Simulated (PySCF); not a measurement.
Gas-phase reaction: GaCl + ICl = GaI + Cl2

Method: PySCF energies plus ideal-gas RRHO corrections (1 bar). † marks an energy on the PBE0/def2-TZVP geometry and frequencies. CCSD(T) freezes the core. All species are closed-shell singlets. B3LYP is the form with VWN-RPA correlation. I: scalar-relativistic def2 core potential, no spin-orbit coupling. Ga: all electrons, no relativistic terms. CCSD(T) isn't extrapolated to the basis-set limit; its ΔH°(298 K) is 85.5 kJ in def2-SVP and 87.3 kJ in def2-TZVPP. The harmonic model lacks anharmonicity and excited electronic states, which grow with temperature; levels with a mode under 35 cm⁻¹ are left out.

| level | ΔE electronic, kJ | ΔH°(298 K), kJ | ΔS°(298 K), J/K | ΔG°(600 K), kJ |
|---|---|---|---|---|
| B3LYP/def2-TZVP† | 89 | 89 | -5 | 92 |
| CCSD(T)/def2-SVP† | 85 | 86 | -5 | 88 |
| CCSD(T)/def2-TZVPP† | 87 | 87 | -5 | 90 |
| PBE0/def2-QZVP† | 86 | 86 | -5 | 89 |
| PBE0/def2-SVP† | 89 | 89 | -5 | 92 |
ΔH° is lowest at CCSD(T)/def2-SVP† and highest at PBE0/def2-SVP†. No reference value is set beside these.
